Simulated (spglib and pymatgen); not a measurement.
Input:

```xyz
28
Lattice="7.1038 0.0000 0.0000 0.0000 6.8301 0.0000 -6.9382 0.0000 12.6294" Properties=species:S:1:pos:R:3 pbc="T T T"
Na     2.4271     3.3214     4.9097
Na    -2.2615     3.5087     7.7197
Na     1.2076     6.7365     1.4050
Na    -1.0420     0.0936    11.2244
Na     5.1683     3.5995     2.7077
Na    -5.0028     3.2306     9.9217
Na    -1.5337     0.1845     3.6070
Na     1.6992     6.6456     9.0225
Na     2.0843     6.7406     5.1322
Na    -1.9188     0.0895     7.4972
Na     1.5503     3.3255     1.1825
Na    -1.3848     3.5046    11.4469
Fe     0.6926     2.4683     7.3575
Fe    -0.5270     4.3618     5.2719
Fe    -3.9962     5.8833    11.5866
Fe     4.1617     0.9468     1.0428
S      6.2524     1.7059     0.9658
S     -6.0869     5.1242    11.6637
S     -2.6177     5.1209     5.3489
S      2.7833     1.7092     7.2805
S     -2.9208     5.2469     9.7440
S      3.0864     1.5832     2.8854
S     -0.3828     1.8318     9.2002
S      0.5483     4.9983     3.4293
S     -3.9438     1.3982    11.7445
S      4.1094     5.4319     0.8849
S      0.6402     4.8132     7.1997
S     -0.4747     2.0169     5.4298
```

### Question
Determine the space group and list the independent atoms.

### Answer
Monoclinic, point group 2/m, Pearson symbol mP28; the primitive cell holds 28 atoms. Sites, in one of the equivalent choices of origin:

Space group P2₁/c (No. 14); a = 7.1038 Å, b = 6.8301 Å, c = 14.4098 Å, α = γ = 90.00°, β = 118.78°

```json
[
 {"atom": "Na", "site": "4e", "symmetry": "1", "x": "0.2787", "y": "0.9863", "z": "0.1113"},
 {"atom": "Na", "site": "4e", "symmetry": "1", "x": "0.0631", "y": "0.0270", "z": "0.2856"},
 {"atom": "Na", "site": "4e", "symmetry": "1", "x": "0.3097", "y": "0.4869", "z": "0.0936"},
 {"atom": "Fe", "site": "4e", "symmetry": "1", "x": "0.6665", "y": "0.1386", "z": "0.0826"},
 {"atom": "S", "site": "4e", "symmetry": "1", "x": "0.0452", "y": "0.7498", "z": "0.4235"},
 {"atom": "S", "site": "4e", "symmetry": "1", "x": "0.6576", "y": "0.2318", "z": "0.2285"},
 {"atom": "S", "site": "4e", "symmetry": "1", "x": "0.3531", "y": "0.2953", "z": "0.4299"}
]
```

Coordinates from mp-561456 of the Materials Project (computed, not measured). By spglib and pymatgen, symprec 0.01 Å.
